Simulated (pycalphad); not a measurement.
All values are pycalphad results on the COST 507 light-alloy database (1999) (1 atm), not direct measurements. These are 1990s assessments: newer ones move some temperatures and phases. Phase fractions are per mole of atoms.

Q: Give the equilibrium state of Al-1.547Mg-2.894Mn (wt.%) at 377 °C.

A: FCC_A1, fraction 0.900, with 1.7 Mg, 0.02 Mn wt.%; AL6MN, fraction 0.100, with no Mg, 25.3 Mn wt.%.

Q: Give the equilibrium state of Al-1.547Mg-2.894Mn (wt.%) at 652 °C.

A: LIQUID, fraction 0.956, with 1.6 Mg, 1.7 Mn wt.%; AL6MN, fraction 0.044, with no Mg, 25.3 Mn wt.%.

Database names, with the compositions (at.%) that they take in these runs: AL6MN: Al 86 Mn 14. FCC_A1 is fcc. An entry "none" or "no" means that the model of the phase leaves that element out.
